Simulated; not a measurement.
Input:

Input for the program:
```yaml
crystal:
  periodic: [false, false, false]
  atoms:
    - {symbol: Hf, position_ang: [0.65841361, -0.29782935, 0.12967894]}
    - {symbol: O, position_ang: [1.50496649, -0.03188713, -1.37510337]}
    - {symbol: Br, position_ang: [-1.69844319, 0.61996601, 0.04754123]}
basis:
  gaussian:
    orbitals: def2-TZVP
hamiltonian:
  xc: {name: r2SCAN}
magnetization: {spin_polarized: true, initial_magnetization: 1}
relax: {f_tol: 0.003, max_steps: 100}
```

Which total energy does the run end on?

-2697.48121 Eh (r2SCAN/def2-TZVP). The basis has 119 functions.

The spin state was set by rule; other spins were not relaxed.
